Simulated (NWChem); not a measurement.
Species: CHF₂NOSi; SMILES F[Si]1(F)N=CO1

```xyz
7

F     -0.0269     1.2739     1.2773
Si    -0.0674     0.3247     0.0000
F     -0.0269     1.2739    -1.2773
N     -1.0998    -1.0880     0.0000
C      0.0255    -1.7069     0.0000
O      1.1392    -0.9024     0.0000
H      0.2021    -2.7923     0.0000
```
Atoms are numbered in this order, from 1.

Program: NWChem. Structure relaxed at the PBE0/def2-SVP level. Level: M05-2X/def2-SVP with SMD (1 M gas to 1 M solution), gas-phase geometry. Reactions with the solvent are ignored.

Problem. Among these, which solvent gives the highest value of “cavity-dispersion-structure term (kcal/mol)”?
A) n-hexane
B) dimethyl sulfoxide
C) cyclohexane
D) water

Solution. D, water. Values: n-hexane 0.6; cyclohexane 1.0; dimethyl sulfoxide 1.9; water 2.6
